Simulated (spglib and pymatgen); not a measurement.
# TbCu4Au: a form to analyse

Space group F-43m (No. 216); a = 7.0634 Å, b = 7.0634 Å, c = 7.0634 Å, α = 90.00°, β = 90.00°, γ = 90.00°

```json
[
 {"atom": "Tb", "site": "4a", "symmetry": "-43m", "x": "0.0000", "y": "0.0000", "z": "0.0000"},
 {"atom": "Cu", "site": "16e", "symmetry": ".3m", "x": "0.3762", "y": "0.3762", "z": "0.3762"},
 {"atom": "Au", "site": "4d", "symmetry": "-43m", "x": "0.7500", "y": "0.7500", "z": "0.7500"}
]
```

Task: Compute the powder pattern for Cu Kα radiation (λ = 1.54184 Å).

Result: Simulated powder pattern, Cu Kα, λ = 1.54184 Å (kinematic, ideal powder, no thermal factors, no anomalous dispersion; the 30 strongest lines at most, above 1 %, up to 2θ = 90°):

| 2θ (°) | d (Å) | I/Imax (%) | hkl |
|---|---|---|---|
| 21.79 | 4.078 | 16 | (111) |
| 35.96 | 2.497 | 66 | (220) |
| 42.44 | 2.130 | 100 | (311) |
| 44.43 | 2.039 | 15 | (222) |
| 56.82 | 1.620 | 4.2 | (331) |
| 64.65 | 1.442 | 24 | (422) |
| 69.10 | 1.359 | 30 | (511)+(333) |
| 76.25 | 1.249 | 22 | (440) |
| 80.44 | 1.194 | 3.7 | (531) |
| 87.30 | 1.117 | 11 | (620) |

The structure is the DFT-relaxed one (GGA, GGA+U or r2SCAN) of Materials Project entry mp-1077752. By spglib and pymatgen, symprec 0.01 Å.
